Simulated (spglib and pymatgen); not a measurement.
Total pair distribution g(r) of the ideal crystal, all pairs weighted alike, broadened by a Gaussian of σ = 0.08 Å:

```csv
r (Å),g(r)
2.0,0.00
2.1,0.15
2.2,2.02
2.3,5.58
2.4,3.25
2.5,0.40
2.6,0.01
2.7,0.00
2.8,0.00
2.9,0.00
3.0,0.00
3.1,0.00
3.2,0.00
3.3,0.00
3.4,0.00
3.5,0.01
3.6,0.44
3.7,3.60
3.8,6.51
3.9,2.85
4.0,0.40
4.1,0.02
4.2,0.05
4.3,0.87
4.4,3.20
4.5,2.48
4.6,0.40
4.7,0.01
4.8,0.00
4.9,0.00
5.0,0.00
5.1,0.01
5.2,0.26
5.3,1.68
5.4,2.85
5.5,1.35
5.6,0.20
5.7,0.50
5.8,1.83
5.9,1.44
6.0,0.25
```

Q: To which candidate does the pair distribution belong?
(A) CuAu3, I4/mmm (No. 139), a = b = 3.9813 Å, c = 8.1642 Å, α = β = γ = 90.00°
(B) Cu3Te2, P4mm (No. 99), a = b = 4.0487 Å, c = 5.9633 Å, α = β = γ = 90.00°
(C) ZnCu3, R-3m, hexagonal axes (No. 166), a = b = 2.5669 Å, c = 25.1329 Å, α = β = 90.00°, γ = 120.00°
(D) CuCl, P6₃mc (No. 186), a = b = 3.7811 Å, c = 6.2172 Å, α = β = 90.00°, γ = 120.00°

A: D, CuCl, P6₃mc (No. 186), a = b = 3.7811 Å, c = 6.2172 Å, α = β = 90.00°, γ = 120.00°

Other candidates: CuAu3, DFT-relaxed, Materials Project mp-1184018; ZnCu3, DFT-relaxed, Materials Project mp-1215529; Cu3Te2, DFT-relaxed, Materials Project mp-1225676.

The structure is the DFT-relaxed one (GGA, GGA+U or r2SCAN) of Materials Project entry mp-1184046. Analysis: spglib and pymatgen, 0.01 Å.
